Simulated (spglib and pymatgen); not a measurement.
A powder of Ba3NaOs2O9 is hexagonal.

Simulated powder pattern, Co Kα, λ = 1.79026 Å (kinematic, ideal powder, no thermal factors, no anomalous dispersion; the 18 strongest lines at most, above 1 %, up to 2θ = 90°):

```tsv
2θ (°)	I/Imax (%)
14.35	14
20.09	21
21.36	39
29.66	15
35.17	100
35.48	37
41.91	31
46.66	13
50.82	23
55.84	17
56.15	14
63.11	20
63.31	14
67.73	17
68.01	12
74.36	18
78.94	12
89.21	8.7
```

Question: Index the lines and give the lattice centring and cell parameters.

Answer: Centring P, a = b = 5.9250 Å, c = 14.3346 Å, α = β = 90.00°, γ = 120.00°. Lines: 14.35° (0002), 20.09° (1 0 -1 0), 21.36° (1 0 -1 1), 29.66° (1 0 -1 3), 35.17° (1 1 -2 0), 35.48° (1 0 -1 4), 41.91° (1 0 -1 5), 46.66° (2 0 -2 3), 50.82° (2 0 -2 4), 55.84° (2 0 -2 5), 56.15° (1 0 -1 7), 63.11° (3 0 -3 0), 63.31° (2 1 -3 4), 67.73° (2 1 -3 5), 68.01° (2 0 -2 7), 74.36° (2 2 -4 0), 78.94° (2 1 -3 7), 89.21° (3 1 -4 5). The structure behind the pattern has space group P6₃/mmc (No. 194); the lines alone need not fix it.

Coordinates from mp-542208 of the Materials Project (computed, not measured). Analysis: spglib and pymatgen, 0.01 Å.
